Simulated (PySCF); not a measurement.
Gas-phase reaction: 2 SiHCl + Cl → SiH₂Cl + SiCl₂

Energies from PySCF, thermal terms from the rigid-rotor harmonic-oscillator model, ideal gas at 1 bar. † marks an energy on the PBE0/def2-TZVP geometry and frequencies; other levels use their own. CCSD(T) freezes the core. 6-31G* has spherical d functions here. Open shells (unrestricted): Cl (multiplicity 2, electronic degeneracy 6), SiH₂Cl (multiplicity 2); the rest are closed-shell singlets. Spin-orbit splitting is ignored; it lowers the true energy and changes the entropy of Cl. B3LYP is the form with VWN-RPA correlation. SiHCl, SiH₂Cl: computed as isolated molecules; such fragments, hydroxides, amides, oligomers or adducts are transient or little studied in the gas. CCSD(T) isn't extrapolated to the basis-set limit; its ΔH°(298 K) is -336.6 kJ in def2-SVP and -362.6 kJ in def2-TZVPP. The harmonic model lacks anharmonicity and excited electronic states, which grow with temperature; levels with a mode under 35 cm⁻¹ are left out.

ΔH° and ΔS° at 298 K: B3LYP/6-31G* -351 kJ, -126 J/K; B3LYP/def2-TZVP† -365 kJ, -127 J/K; BLYP/def2-TZVP† -358 kJ, -127 J/K; CCSD(T)/def2-TZVPP† -363 kJ, -127 J/K.

Problem. With the heat capacities included, give log10 K (1 bar) at 600, 1200, 1800, 2000, 2500 K from B3LYP/6-31G*, B3LYP/def2-TZVP†, BLYP/def2-TZVP†, CCSD(T)/def2-TZVPP†.

Solution. 
```json
[
 {"T (K)": "600", "B3LYP/6-31G*": "23.9", "B3LYP/def2-TZVP†": "25.1", "BLYP/def2-TZVP†": "24.5", "CCSD(T)/def2-TZVPP†": "24.9"},
 {"T (K)": "1200", "B3LYP/6-31G*": "8.7", "B3LYP/def2-TZVP†": "9.2", "BLYP/def2-TZVP†": "8.9", "CCSD(T)/def2-TZVPP†": "9.1"},
 {"T (K)": "1800", "B3LYP/6-31G*": "3.6", "B3LYP/def2-TZVP†": "4.0", "BLYP/def2-TZVP†": "3.7", "CCSD(T)/def2-TZVPP†": "3.9"},
 {"T (K)": "2000", "B3LYP/6-31G*": "2.6", "B3LYP/def2-TZVP†": "2.9", "BLYP/def2-TZVP†": "2.7", "CCSD(T)/def2-TZVPP†": "2.8"},
 {"T (K)": "2500", "B3LYP/6-31G*": "0.8", "B3LYP/def2-TZVP†": "1.0", "BLYP/def2-TZVP†": "0.9", "CCSD(T)/def2-TZVPP†": "1.0"}
]
```
